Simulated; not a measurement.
# Bethe-Salpeter calculation for BaTiO3 (P4mm)

How strongly are electron and hole bound in BaTiO3 (P4mm), and what does that do to ε₂?

Program: an electronic-structure code. Level of theory: G0W0 and the Bethe-Salpeter equation on PBE, plane waves, PAW. Results are calculated unless marked as measured.

## Step 1: Set-up

Symmetry: P4mm, No. 99, tetragonal system. Conventional cell: a = 3.990 Å, b = 3.990 Å, c = 4.023 Å, α = 90.00°, β = 90.00°, γ = 90.00°. Nearest to Ba lie 12 O at 2.80 to 2.87 Å. Ti has 6 O at 1.84 to 2.18 Å nearest. Nearest to O lie 2 Ti at 1.84 to 2.18 Å and 4 Ba at 2.82 Å. O has 2 Ti at 2.00 Å and 4 Ba at 2.80 to 2.87 Å nearest. Farther neighbours and most contacts between anions are not listed.

The cell and positions come from the Crystallography Open Database and are kept as given unless a step says otherwise. Spin-orbit coupling is left out unless a step names it. The default PAW set here is soft_2. Its files were made with PBE.

## Step 2: The shift of the conduction bands

Now the one-shot GW correction: screening in the RPA, then the self-energy of the levels asked for.

This step: G0W0 on PBE, plane waves, PAW.

input.yaml

```yaml
crystal:
  lattice:
    - [3.99048, 0.0, 0.0]
    - [0.0, 3.99048, 0.0]
    - [0.0, 0.0, 4.02303]
  atoms:
    - { symbol: Ba, position: [0.0, 0.0, 0.0] }
    - { symbol: Ti, position: [0.5, 0.5, 0.522] }
    - { symbol: O, position: [0.5, 0.5, 0.979] }
    - { symbol: O, position: [0.5, 0.0, 0.488] }
    - { symbol: O, position: [0.0, 0.5, 0.488] }
kpoints:
  mp_grid: { grid: [4, 4, 4] }
hamiltonian:
  xc: pbe
scf:
  occupations: { method: fixed }
gw:
  n_empty_bands: 411
  ecut_chi: 200.0
  qp_bands: [v2, c2]
  qp_kpoints: band_edges
  screening: { model: contour_deformation }
```

Run with:

```console
> dft run input.yaml --threads 3 --pin off --max-ram 92160MiB --backend cuda --events-out ev --progress --plain --runs-dir out --devices 1 --max-vram 13GiB
```

Numbers of over 12 decimals in the logs are rounded to 6 here.

Log:

```text
GPUs: using 1 of 1 available (devices: 1).
Engine: dft, x86_64-unknown-linux-gnu
Pseudopotentials: kind: paw
Pseudopotential: Ba, paw, valence charge 10, recommended cutoff 420 eV (normal), Ba.paw
Pseudopotential: Ti, paw, valence charge 12, recommended cutoff 420 eV (normal), Ti.paw
Pseudopotential: O, paw, valence charge 6, recommended cutoff 420 eV (normal), O.paw
Functional definition: PBE
  parameter kappa = 0.804
  parameter beta = 0.066725
  exchange = pbe_x(kappa = kappa, mu = beta*pi^2/3)
  correlation = pbe_c(beta = beta)
device memory: the entry about to start is reckoned to put 0.7 GiB on a device that reports 37.8 GiB free (of which the cap on the GPU budget leaves the run 13.0 GiB)
GPU FFT provider: cuFFT
GPU libraries: cuBLAS 13.8.2, cuFFT 12.4.0, cuSOLVER 12.3.4
Crystal: 5 atoms, lattice volume = 64.062 Å³
Basis set: ecut = 420 eV, 1245 PW (Γ)
Bands: 25, of which v1, the nominal top of the filled ones, is band 20 counted from 1 (19 counted from 0)
Symmetry: 8 space group operations
Space group: P4mm (ITA 99), of the structure as read, at distance tolerance 4.0e-5 Å
k-points: 18 of 64 (time reversal used)
Non-local potential: Ba, projectors of the file, l = 0: 3, l = 1: 2, l = 2: 2, l = 3: 2
Non-local potential: Ti, projectors of the file, l = 0: 3, l = 1: 2, l = 2: 3, l = 3: 1
Non-local potential: O, projectors of the file, l = 0: 2, l = 1: 2, l = 2: 1
PAW form: soft (Blöchl's): semilocal exchange-correlation on the pseudo side does not see the compensation charge
PAW one-centre angular grid: Ba, 194 points (default); XC on 64 Gauss nodes
[...]
gw.qp_kpoints: band_edges: 12 of 18 stored k-points solved, in 1 pass; an edge of the gap read off the rows below is read off those points alone
    valence top: of the k-points left out ik 13 came nearest to being solved in a further pass, in band 20 (counted from 1, as in the quasiparticle table): it holds the edge there only if its correction is more favourable than any solved in that band by at least 0.527 eV; those differ by 0.055 eV
    conduction bottom: of the k-points left out ik 4 came nearest to being solved in a further pass, in band 21 (counted from 1, as in the quasiparticle table): it holds the edge there only if its correction is more favourable than any solved in that band by at least 0.949 eV; those differ by 0.076 eV
    ik  band        ε_KS         Σx   Σc(E_QP)       V_xc       Z   E_QP_lin       E_QP  E_QP is
     0    19     10.0558   -25.5905     4.0384   -21.0461  0.7210     9.5447     9.5499  root
     0    20     10.0558   -25.5905     4.0384   -21.0461  0.7210     9.5447     9.5499  root
     0    21     12.2569   -12.5402    -6.6531   -20.2093  0.7339    13.2936    13.2730  root
     0    22     12.6243   -13.2576    -6.2205   -20.4864  0.7320    13.6529    13.6326  root
     1    19      9.8808   -25.6843     4.2342   -20.9172  0.7192     9.3419     9.3479  root
     1    20      9.8808   -25.6843     4.2342   -20.9172  0.7192     9.3419     9.3479  root
     1    21     12.3201   -12.6672    -6.7482   -20.4521  0.7312    13.3788    13.3568  root
     1    22     13.3860   -14.1315    -6.6022   -21.7920  0.7125    14.4719    14.4444  root
[...]
17    19     10.2263   -25.8266     4.5438   -20.7575  0.7140     9.6951     9.7010  root
    17    20     10.4012   -25.8870     4.5827   -20.8018  0.7115     9.8931     9.8986  root
    17    21     14.6387   -14.6074    -7.9654   -23.6292  0.6656    15.7405    15.6951  root
    17    22     14.6512   -14.7347    -7.7972   -23.6315  0.6723    15.7975    15.7508  root
[key lines of the parts left out:]
SCF converged after 7 iterations
Free energy (F): -10159.572460 eV
Fermi energy:    10.401152 eV
```

The job ended after 36 s (1 × NVIDIA H100 80GB HBM3 (shared by 6 runs) with 3 threads of AMD EPYC 7R13 (Zen 3), shared host; peak memory 1.8 GiB; 49 s of CPU time).

The column dr2 measures how far the density is from self-consistency, as an energy; F and HF (Harris–Foulkes) agree once it is small.

Numbers from this step:

* bands summed: 431
* RPA ε∞ on this mesh (eigenvalues): 5.636, 6.245, 6.245
* plane waves in the screening matrix: 437
* q-points in the mesh: 64
* G0W0 gap on the mesh: 3.374 eV
* k of the valence top: -0.5, -0.5, -0.5
* k of the conduction bottom: 0, 0, 0
* starting gap on the mesh: 1.856 eV
* Z at the valence top: 0.7115
* Z at the conduction bottom: 0.7339
* least direct G0W0 gap on the computed points: 3.723 eV

The gap on the mesh goes from 1.86 eV to 3.37 eV, a correction of +1.52 eV. Between the two edge states, bare exchange in place of the xc potential would open the gap by 12.75 eV, and correlation takes back 11.24 eV.

The least gap on the mesh changes by +1.519 eV and the levels at the start's least direct gap part by 1.522 eV; the latter is taken as a rigid shift (scissors) of the empty bands in the next step.

## Step 3: Excitons and spectrum

Optical absorption needs the electron-hole interaction, solved here in a basis of vertical transitions on the mesh. The screening is rebuilt for this mesh, statically, with 104 empty bands and 150 eV, which need not match the G0W0 run that gave the shift.

This step: Bethe-Salpeter equation with static RPA screening on PBE, plane waves, PAW.

input.yaml, the sections that differ from step 2:

```yaml
kpoints:
  mp_grid: { grid: [6, 6, 6] }
gw:
  n_empty_bands: 104
  ecut_chi: 150
  qp_bands: [v1, c1]
  qp_kpoints: []
  bse:
    transition_bands: [v8, c5]
    qp_source: scissors
    spin: both
    broadening: 0.15
    e_max: 10
    de: 0.1
    n_excitons: 12
    scissors: 1.522
# crystal, hamiltonian, scf: as in step 2
```

Log:

```text
GPUs: using 1 of 1 available (devices: 1).
[...]
GPU FFT provider: cuFFT
GPU libraries: cuBLAS 13.8.2, cuFFT 12.4.0, cuSOLVER 12.3.4
Crystal: 5 atoms, lattice volume = 64.062 Å³
Basis set: ecut = 420 eV, 1245 PW (Γ)
Bands: 25, of which v1, the nominal top of the filled ones, is band 20 counted from 1 (19 counted from 0)
Symmetry: 8 space group operations
[...]
k-points: 40 of 216 (time reversal used)
[...]
GPU buffer pool allocated for 19683 grid points (all kernels)
[...]
SCF iter   1: F=—  HF=-10159.578732 eV  |F-HF|=—  |Δ(HF+E_count)|=         —  Δρ=1.52e-3  dr2=8.41e-4  ethr=1.77e-3  ⟨swp⟩=4.4  Hψ=4240  notcnv=0  defer=75
[...]
SCF iter   7: F=-10159.579178 eV  HF=-10159.579178 eV  |F-HF|=5.18e-9  |Δ(HF+E_count)|=   1.36e-8  Δρ=4.06e-6  dr2=1.01e-8  ethr=2.50e-10  ⟨swp⟩=8.3  Hψ=4053  notcnv=0
SCF 1 converged in 7 iterations: F = -10159.579178 eV  dr2 = 1.01e-8
[...]
NSCF: frozen V_eff on 40 k-points, pencils in batches of 32, up to order 100
[...]
NSCF: frozen V_eff on 40 k-points
G₀W₀ screening: q 1/40
[... further progress lines ...]
BSE kernel: spin channel 1/2
BSE solve: spin channel 1/2
BSE kernel: spin channel 2/2
BSE solve: spin channel 2/2
SCF converged after 7 iterations
Free energy (F): -10159.579178 eV
[...]
Internal energy: -10159.579178 eV  (E = F + TS)
E sigma→0 (E₀):  -10159.579178 eV
Fermi energy:    10.400666 eV
[...]
--- Band table (eV; the first three rows and the last of 40) ---
  k-point 0: bands = [... 16 lower, 9.2045, 9.9809, 10.0553, 10.0553, 12.2617, 12.6276, 12.6276, 14.5100, ... 1 higher]
  k-point 1: bands = [... 16 lower, 8.9936, 9.4921, 9.9673, 9.9673, 12.2931, 13.0231, 13.0231, 14.5080, ... 1 higher]
  k-point 2: bands = [... 16 lower, 8.6261, 8.7788, 9.7985, 9.7985, 12.3576, 13.7374, 13.7374, 14.5077, ... 1 higher]
  k-point 39: bands = [... 16 lower, 8.0171, 10.2247, 10.2247, 10.4007, 14.6434, 14.6547, 14.6547, 16.9137, ... 1 higher]
--- G₀W₀: static screening alone, 216 q-points, 104 empty bands' worth ---
[...]
no quasiparticle row is asked (gw.qp_kpoints: []): no self-energy is formed
--- BSE, the full Hamiltonian: transition bands 13..25 (1-based), QP source scissors Δ = 1.5220 eV, η = 0.1500 eV ---
  direct gap over the transition bands E_g = 3.7284 eV
  independent-particle ε₂ (isotropic): the first peak in photon energy that reaches 0.5 of the largest value on the photon grid stands at 5.5000 eV
  singlet: D = 8664 transitions (at most N_k N_v N_c = 216·8·6), matrices of 150.16 MB by symmetry, their asymmetry as assembled 9.73e-14
    solver: dense (8664 poles)
    ε₂ (isotropic): the first peak in photon energy that reaches 0.5 of the largest value on the photon grid stands at 4.5000 eV
    lowest excitons Ω (binding E_g − Ω): Ω1 = 3.4056 eV (0.3227 eV) Ω2 = 3.4056 eV (0.3227 eV) Ω3 = 3.5224 eV (0.2060 eV)
  triplet (exchange-off; dark — its exciton energies are the physical product): D = 8664 transitions (at most N_k N_v N_c = 216·8·6), matrices of 150.16 MB by symmetry, their asymmetry as assembled 9.74e-14
    solver: dense (8664 poles)
[...]
```

Wall time 79 s (1 × NVIDIA H100 80GB HBM3 (shared by 6 runs) with 3 threads); peak memory 2 GiB; 2.6 min of CPU time.

This step gave:

| Quantity | Value |
| --- | --- |
| RPA ε∞ on this mesh (eigenvalues) | 5.481, 6.119, 6.119 |
| lowest singlet exciton | 3.406 eV |
| binding of the lowest state below the direct gap | 0.3227 eV |
| first strong exciton (over a fiftieth of the strongest listed) | 3.406 eV |
| direct gap of the transition levels | 3.728 eV |
| transitions in the window | 8664 |
| lowest triplet exciton | 3.394 eV |
| triplet binding | 0.3339 eV |

The binding is 1.1 times the screened Coulomb term of one mesh cell (0.29 eV), so it is not shown settled.

The lowest singlet stands at 3.406 eV, 0.323 eV under the least direct gap on its mesh.

Singlet. Exciton lines, with heights relative to the strongest:

| position (eV) | lines merged | label | weight, relative |
| --- | --- | --- | --- |
| 3.406 | 2 | binding 0.323 eV | 100 |
| 3.522 | 1 | binding 0.206 eV | 0.0 |
| 3.592 | 2 | binding 0.137 eV | 32 |
| 3.601 | 2 | binding 0.127 eV | 3.1 |
| 3.781 | 2 | 0.053 eV above the gap | 36 |
| 3.788 | 1 | 0.060 eV above the gap | 0.0 |
| 3.789 | 1 | 0.061 eV above the gap | 0.0 |
| 3.800 | 1 | 0.071 eV above the gap | 0.0 |

Labels count from the least direct gap. A state built on deeper or higher bands can be bound though it lies near or above that gap.

The ε₂ has structure finer than the step of the table below, so its rows give means over 0.5 eV, whole bins alone (the curve runs from 0 to 10 eV). Peaks (eV: height): BSE xx=yy 4.50: 9.09, 7.40: 4.01; BSE zz 4.90: 7.20, 6.20: 4.97, 7.60: 3.54; no interaction, no local fields xx=yy 5.50: 7.60, 8.00: 3.41; no interaction, no local fields zz 5.90: 9.11.

Lorentzian half-width 0.15 eV; transition window only. Limits: finite bands, cutoff and mesh; no spin-orbit coupling; exciton not shown settled in the k mesh. Table of ε₂ by photon energy; means over each step:

| photon energy (eV) | BSE xx=yy | BSE zz | no interaction, no local fields xx=yy | no interaction, no local fields zz |
| --- | --- | --- | --- | --- |
| 0.5 | 0.0214 | 0.0120 | 0.0117 | 0.00910 |
| 1.0 | 0.0466 | 0.0255 | 0.0248 | 0.0190 |
| 1.5 | 0.0818 | 0.0427 | 0.0412 | 0.0309 |
| 2.0 | 0.141 | 0.0675 | 0.0641 | 0.0463 |
| 2.5 | 0.273 | 0.109 | 0.101 | 0.0684 |
| 3.0 | 0.893 | 0.196 | 0.180 | 0.104 |
| 3.5 | 3.58 | 0.556 | 0.566 | 0.176 |
| 4.0 | 6.02 | 2.14 | 1.55 | 0.427 |
| 4.5 | 8.41 | 4.85 | 2.89 | 1.45 |
| 5.0 | 5.80 | 6.54 | 5.47 | 3.36 |
| 5.5 | 3.69 | 4.25 | 7.24 | 6.33 |
| 6.0 | 3.42 | 4.53 | 6.89 | 8.08 |
| 6.5 | 3.45 | 3.65 | 3.88 | 5.03 |
| 7.0 | 2.84 | 2.82 | 3.42 | 4.12 |
| 7.5 | 3.38 | 3.23 | 2.76 | 3.37 |
| 8.0 | 2.26 | 2.83 | 3.24 | 3.58 |
| 8.5 | 1.46 | 2.27 | 2.96 | 3.18 |
| 9.0 | 0.979 | 1.57 | 2.61 | 2.72 |
| 9.5 | 0.645 | 1.31 | 2.11 | 2.61 |

## Step 4: Outcome

```
direct gap of the transition levels                            : 3.728 eV
lowest singlet exciton                                         : 3.406 eV (not shown settled in the k mesh)
binding of the lowest state below the direct gap               : 0.323 eV (not shown settled in the k mesh)
first strong exciton (over a fiftieth of the strongest listed) : 3.406 eV (not shown settled in the k mesh)
lowest triplet exciton                                         : 3.394 eV (not shown settled in the k mesh)
BSE settings                                                   : 6×6×6 mesh, bands v8 to c5, scissors 1.522 eV, screening to 150 eV, broadening 0.15 eV
known limits                                                   : not at the basis limit; no spin-orbit coupling; coarse k mesh
```

What this shows: The lowest singlet lies at 3.406 eV, 0.323 eV below the direct gap of 3.728 eV and is bright. The lowest triplet lies 11 meV below the lowest singlet; electron-hole exchange lifts the singlet. Averaged over the axes and within the window, the tallest peak of ε₂ lies at 5.9 eV without the electron-hole interaction and at 4.5 eV with it (not always the same feature), and its height goes from 8.0 to 7.7; the share of the area under ε₂ that lies below the direct gap goes from 2 % (broadening alone) to 8 %. One cell of this mesh carries a screened Coulomb term of about 0.29 eV (Madelung constant of a cube times e² over ε∞ and the supercell's size, a rough estimate for this lattice), and the binding is 1.1 times that, so this mesh alone does not show it settled. A rigid shift treats all transitions alike. In the G0W0 table the openings from the upper filled bands to the empty bands at the same k run from +1.51 to +1.71 eV (median +1.61), where the shift is +1.52 eV, so peaks stand off by such differences. Screening is static and electronic alone, with no phonons, and the spectrum holds only transitions inside the band window. The 4×4×4 mesh is coarse for this cell (its supercell is 16 Å along the shortest edge). The RPA ε∞ on it, from the PBE start, is 5.64 and 6.24; such meshes misread the long-range screening, most where the gap is narrow. The many-body steps are scalar-relativistic: spin-orbit coupling is not in them.

[Paths, hosts, dates, memory and timing lines, banners, echoed tables and standing remarks are left out of the program output.]

[Logs are printed without paths, hosts, clocks, repeated set-up lines and the standing remarks that a program may print on its own settings, such as how far it seeks lower states.]

[Runs of the session that timed out or met a known fault of the program may be left out.]

[Cells called generated may have been cut or substituted from an entry of the Crystallography Open Database or the Materials Project.]

[Hosts, paths, dates, database ids (printed as entryN), source tags and the programs' standing remarks are cut or masked in the printed files.]
